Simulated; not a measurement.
These are frozen-core CCSD(T)/cc-pVTZ // PBE0-D3(BJ)/def2-TZVP values and carry that method's errors.

Input for the program:
```yaml
crystal:
  periodic: [false, false, false]
  atoms:
    - { symbol: N, position_ang: [-1.48704, -0.142554, 0.562898] }
    - { symbol: Al, position_ang: [0.03422, -0.926117, 0.084406] }
    - { symbol: N, position_ang: [1.489632, 0.073417, -0.115277] }
    - { symbol: H, position_ang: [-1.609701, 0.843003, 0.737848] }
    - { symbol: H, position_ang: [-2.356, -0.63181, 0.69775] }
    - { symbol: H, position_ang: [1.538912, 1.071619, 0.019407] }
    - { symbol: H, position_ang: [2.389981, -0.287553, -0.383083] }
basis:
  gaussian: { orbitals: cc-pVTZ }
correlation:
  method: ccsd_t
magnetization:
  spin_polarized: true
  initial_magnetization: 1
```

Output:

```
Functional definition: HF
881 factors; integrals over basis functions are off by at most 1.1e-3 eV
mean field evaluation 1: about -9606.5137 eV, gradient 3.5e1 eV
mean field evaluation 2: about -9606.5226 eV, gradient 3.5e1 eV
mean field evaluation 4: about -9612.1704 eV, gradient 2.7e0 eV
mean field evaluation 8: about -9612.3146 eV, gradient 1.3e-1 eV
mean field evaluation 16: about -9612.2882 eV, gradient 7.7e-1 eV
mean field evaluation 32: about -9608.1814 eV, gradient 1.6e-2 eV
mean field evaluation 64: about -9608.0808 eV, gradient 2.8e-1 eV
mean field -9612.31501408 eV, -353.2460613062 hartree, gradient 3.2e-6 eV, S^2 0.752222; 0 other end points of the search recorded, 0 dependent functions left out
7 core orbitals not correlated
reference -9612.31501408 eV, -353.2460613062 hartree; 9, 8 occupied and 134, 135 virtual orbitals, 881 factors
second order -13.40618795 eV of doubles, -0.00000000 eV of singles
cycle   1  -13.57948127 eV  change   -1.7e-1 eV  update   7.0e-2
cycle   2  -13.87180279 eV  change   -2.9e-1 eV  update   2.2e-2
cycle   3  -13.93742039 eV  change   -6.6e-2 eV  update   1.2e-2
cycle   4  -13.93026538 eV  change    7.2e-3 eV  update   3.5e-3
cycle   5  -13.92932277 eV  change    9.4e-4 eV  update   1.7e-3
cycle   6  -13.92923007 eV  change    9.3e-5 eV  update   4.5e-4
cycle   7  -13.92914736 eV  change    8.3e-5 eV  update   1.4e-4
cycle   8  -13.92917601 eV  change   -2.9e-5 eV  update   5.6e-5
cycle   9  -13.92916970 eV  change    6.3e-6 eV  update   2.3e-5
cycle  10  -13.92916103 eV  change    8.7e-6 eV  update   9.3e-6
perturbative correction -0.52710971 eV, -0.0193709245 hartree
Total energy: -9626.77128482 eV, -353.7773194572 hartree
```

Cost: very roughly 80 core-seconds.
